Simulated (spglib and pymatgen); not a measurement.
Space group Amm2 (No. 38); a = 8.2901 Å, b = 5.3931 Å, c = 9.2383 Å, α = β = γ = 90.00°

```json
[
 {"atom": "Zr", "site": "4c", "symmetry": ".m.", "x": "0.2082", "y": "0.0000", "z": "0.3346"},
 {"atom": "Zr", "site": "4c", "symmetry": ".m.", "x": "0.3225", "y": "0.0000", "z": "0.6702"},
 {"atom": "Al", "site": "4c", "symmetry": ".m.", "x": "0.2547", "y": "0.0000", "z": "0.9944"},
 {"atom": "Al", "site": "4d", "symmetry": "m..", "x": "0.0000", "y": "0.2580", "z": "0.0868"},
 {"atom": "Ir", "site": "2a", "symmetry": "mm2", "x": "0.0000", "y": "0.0000", "z": "0.8305"},
 {"atom": "Ir", "site": "4e", "symmetry": "m..", "x": "0.5000", "y": "0.2463", "z": "0.4158"},
 {"atom": "Ir", "site": "2b", "symmetry": "mm2", "x": "0.5000", "y": "0.5000", "z": "0.6662"}
]
```

Question: Describe the stacking of atomic layers parallel to (011) and the surface mesh of an ideal cut.

Answer: Surface mesh 5.349 Å × 8.290 Å, angle 90.0°, area 44.34 Å². The stacking repeats (up to a lateral shift) every 4.658 Å. Layers (atoms within 0.1 Å grouped), per mesh:

| layer | height (Å) | atoms | gap to next (Å) |
|---|---|---|---|
| 1 | 0.03 | Ir Zr2 | 0.76 |
| 2 | 0.78 | Al Ir | 0.77 |
| 3 | 1.55 | Al2 | 0.81 |
| 4 | 2.36 | Ir2 | 0.79 |
| 5 | 3.15 | Zr2 Al | 1.53 |

Coordinates from mp-1215327 of the Materials Project (computed, not measured). Worked out with spglib and pymatgen to 0.01 Å.
